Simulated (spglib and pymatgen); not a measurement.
Film: Nd2MgSi2, P4/mbm (No. 127), a = b = 7.3920 Å, c = 4.3742 Å, α = β = γ = 90.00°.

Substrate: ZnO, P6₃mc (No. 186), a = b = 3.2373 Å, c = 5.2221 Å, α = β = 90.00°, γ = 120.00°; face (110).

Task: Find a small coincidence cell for low-index faces of Nd2MgSi2 on ZnO (110), and its misfit.

Result: Several could match; the one computed here: lattice matching after Zur and McGill, cells up to 250 Å², about 3 % in length and 1 % in angle, strain as put on the film; geometry alone, chemistry at the interface ignored.

```csv
film face,film meshes,substrate meshes,area (Å²),side 1 (Å),side 2 (Å),angle (°),strain 1 (%),strain 2 (%)
(001),none,–,–,–,–,–,–,–
(100),none,–,–,–,–,–,–,–
(110),5,8,234.3,10.44,22.43,90.0,-0.1,+2.6
(101),none,–,–,–,–,–,–,–
```

ZnO: Coordinates from mp-2133 of the Materials Project (computed, not measured).

Structure: Materials Project mp-1205494, relaxed with DFT. (spglib and pymatgen; tolerance 0.01 Å.)
